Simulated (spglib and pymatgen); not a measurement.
NdRhO$_{3}$: one structure

Space group Pnma (No. 62); a = 5.832 Å, b = 7.794 Å, c = 5.362 Å, α = 90.00°, β = 90.00°, γ = 90.00°

```tsv
atom	site	symmetry	x	y	z
Nd	4c	.m.	0.0763	0.7500	0.0246
Rh	4b	-1	0.0000	0.0000	0.5000
O	8d	1	0.1959	0.0525	0.8153
O	4c	.m.	0.0337	0.2500	0.3908
```

**Question.** With the formal charges Nd +3, Rh +3, O -2, give the electrostatic site potentials and the Ewald energy per formula unit.

**Answer.** Ewald energy -163.36 eV per NdRhO3 (-15761 kJ/mol). Potentials: Nd (4c) -29.21 V, Rh (4b) -34.80 V, O (8d) 22.31 V, O (4c) 22.72 V (zero of potential: the cell average). This is the point-charge term alone, without repulsion, polarisation or covalency.

The structure is the DFT-relaxed one (GGA, GGA+U or r2SCAN) of Materials Project entry mp-4582. By spglib and pymatgen, symprec 0.01 Å.
